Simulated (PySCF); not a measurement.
p-xylylene (C₈H₈), SMILES c1cc(ccc1=C)=C. Heavy atoms are numbered as in [CH2:1]=[c:2]1[cH:3][cH:4][c:5](=[CH2:6])[cH:7][cH:8]1. Hydrogens are named by the atom that carries them.

Geometry optimised at PBE-D3(BJ)/def2-SVP.

All values below come from PBE0/pcSseg-1 in PySCF.

GIAO shieldings, no solvent; atoms alike by connectivity are averaged. δ = σ(ref) − σ: ¹³C against TMS (σ = 186.3 ppm); ¹H against TMS (σ = 31.56 ppm), references at their B3LYP-D3(BJ)/def2-TZVP geometries, non-relativistic.

```tsv
nucleus	atoms	count	δ (ppm)
¹³C	C2	2	150.6
¹³C	C3 (CH)	4	140.0
¹³C	C1 (CH2)	2	127.2
¹H	H on C3	4	6.94
¹H	H on C1	4	5.75
```
